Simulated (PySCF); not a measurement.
Gas-phase reaction: 2 H₂O + C₄H₈ (isobutene) → 2 C₂H₅OH

Method: PySCF energies plus ideal-gas RRHO corrections (1 bar). Table values come from the NASA 1993 polynomials. † marks an energy on the PBE0/def2-TZVP geometry and frequencies. MP2 and CCSD(T) freeze the core. All species are closed-shell singlets. MP2 isn't extrapolated to the basis-set limit. CCSD(T) isn't extrapolated to the basis-set limit.

```tsv
level	ΔH°(298 K), kJ
table	30.9
CCSD(T)/def2-SVP†	-2.6
M06-2X/def2-TZVP†	(withheld)
MP2/def2-SVP†	0.9
PBE/def2-TZVP†	4.1
r2SCAN/def2-TZVP†	(withheld)
LDA/def2-TZVP†	(withheld)
ωB97M-V/def2-TZVP†	(withheld)
```

Some entries are withheld; supply them.


- M06-2X/def2-TZVP†, ΔH°(298 K), kJ: 1.6
- r2SCAN/def2-TZVP†, ΔH°(298 K), kJ: 3.0
- LDA/def2-TZVP†, ΔH°(298 K), kJ: -25.2
- ωB97M-V/def2-TZVP†, ΔH°(298 K), kJ: 6.7
